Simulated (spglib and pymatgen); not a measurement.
Space group Fd-3m, origin choice 1 (No. 227); a = b = c = 7.8844 Å, α = β = γ = 90.00°

```csv
atom,site,symmetry,x,y,z
Gd,8b,-43m,0.5000,0.5000,0.5000
Al,16c,.-3m,0.1250,0.1250,0.1250
```

Task: Generate every atomic position in the conventional cell.

Result: 24 atoms, in fractional coordinates:

```csv
atom,x,y,z
Gd,0.0000,0.0000,0.5000
Gd,0.0000,0.5000,0.0000
Gd,0.2500,0.2500,0.7500
Gd,0.2500,0.7500,0.2500
Gd,0.5000,0.0000,0.0000
Gd,0.5000,0.5000,0.5000
Gd,0.7500,0.2500,0.2500
Gd,0.7500,0.7500,0.7500
Al,0.1250,0.1250,0.1250
Al,0.1250,0.3750,0.3750
Al,0.1250,0.6250,0.6250
Al,0.1250,0.8750,0.8750
Al,0.3750,0.1250,0.3750
Al,0.3750,0.3750,0.1250
Al,0.3750,0.6250,0.8750
Al,0.3750,0.8750,0.6250
Al,0.6250,0.1250,0.6250
Al,0.6250,0.3750,0.8750
Al,0.6250,0.6250,0.1250
Al,0.6250,0.8750,0.3750
Al,0.8750,0.1250,0.8750
Al,0.8750,0.3750,0.6250
Al,0.8750,0.6250,0.3750
Al,0.8750,0.8750,0.1250
```

The structure is the DFT-relaxed one (GGA, GGA+U or r2SCAN) of Materials Project entry mp-19923. Analysis: spglib and pymatgen, 0.01 Å.
